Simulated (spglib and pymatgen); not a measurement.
The cell below is in an arbitrary setting: basis, origin, orientation and order of atoms are not standard.

```xyz
2
Lattice="-4.1788 -4.1788 -4.1788 0.0000 -4.1788 0.0000 0.0000 4.1788 4.1788" Properties=species:S:1:pos:R:3 pbc="T T T"
Ba    -2.0942    -1.3975    -1.2607
Hg    -0.0048     0.6919     0.8287
```

Problem. Determine the space group and list the independent atoms.

Solution. Cubic, point group m-3m, Pearson symbol cP2, CsCl type structure; the primitive cell holds 2 atoms. Sites, in one of the equivalent choices of origin:

Space group Pm-3m (No. 221); a = 4.179 Å, b = 4.179 Å, c = 4.179 Å, α = 90.00°, β = 90.00°, γ = 90.00°

```tsv
atom	site	symmetry	x	y	z
Ba	1a	m-3m	0.0000	0.0000	0.0000
Hg	1b	m-3m	0.5000	0.5000	0.5000
```

Structure: Materials Project mp-2197, relaxed with DFT. Analysis: spglib and pymatgen, 0.01 Å.
